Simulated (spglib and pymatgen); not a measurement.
The cell below is in an arbitrary setting: basis, origin, orientation and order of atoms are not standard.

```
CELL_PARAMETERS angstrom
      5.37637     0.00000     3.39686
      2.68818     4.65607    -3.39686
      0.00000     0.00000     3.39686
ATOMIC_POSITIONS crystal
  Hg 0.10291 0.61480 0.89847
  Hg 0.76957 0.28147 0.81015
  Tb 0.43624 0.94814 0.85431
```

Q: Find the space group, the conventional cell and the occupied Wyckoff positions.

A: Trigonal, point group -3m, Pearson symbol hP3; the primitive cell holds 3 atoms. Sites, in one of the equivalent choices of origin:

Space group P-3m1 (No. 164); a = 5.3764 Å, b = 5.3764 Å, c = 3.3969 Å, α = 90.00°, β = 90.00°, γ = 120.00°

```json
[
 {"atom": "Tb", "site": "1a", "symmetry": "-3m.", "x": "0.0000", "y": "0.0000", "z": "0.0000"},
 {"atom": "Hg", "site": "2d", "symmetry": "3m.", "x": "0.3333", "y": "0.6667", "z": "0.0442"}
]
```

The structure is the DFT-relaxed one (GGA, GGA+U or r2SCAN) of Materials Project entry mp-1008754. Analysis: spglib and pymatgen, 0.01 Å.
